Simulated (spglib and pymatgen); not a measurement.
The cell below is in an arbitrary setting: basis, origin, orientation and order of atoms are not standard.

```
CELL_PARAMETERS angstrom
      2.51502     2.51502     8.82609
      0.00000     5.03004     0.00000
     -5.03004     5.03004     0.00000
ATOMIC_POSITIONS crystal
  Bi 0.76581 0.24163 0.10514
  Bi 0.32085 0.68659 0.38266
  O  0.02569 0.98175 0.73508
  Sr 0.38575 0.62169 0.91511
  Sr 0.04145 0.46599 0.24296
  Sr 0.71523 0.29221 0.57985
  Sr 0.04145 0.46599 0.74296
```

Problem. Reduce this cell to its standard setting and name the space group.

Solution. Tetragonal, point group 4mm, Pearson symbol tI14; the primitive cell holds 7 atoms. Sites, in one of the equivalent choices of origin:

Space group I4mm (No. 107); a = 5.0300 Å, b = 5.0300 Å, c = 17.6522 Å, α = 90.00°, β = 90.00°, γ = 90.00°

| atom | site | symmetry | x | y | z |
|---|---|---|---|---|---|
| Sr | 2a | 4mm | 0.0000 | 0.0000 | 0.8350 |
| Sr | 2a | 4mm | 0.0000 | 0.0000 | 0.1702 |
| Sr | 4b | 2mm. | 0.0000 | 0.5000 | 0.4981 |
| Bi | 2a | 4mm | 0.0000 | 0.0000 | 0.6378 |
| Bi | 2a | 4mm | 0.0000 | 0.0000 | 0.3603 |
| O | 2a | 4mm | 0.0000 | 0.0000 | 0.9902 |

Structure: Materials Project mp-1218382, relaxed with DFT. Worked out with spglib and pymatgen to 0.01 Å.
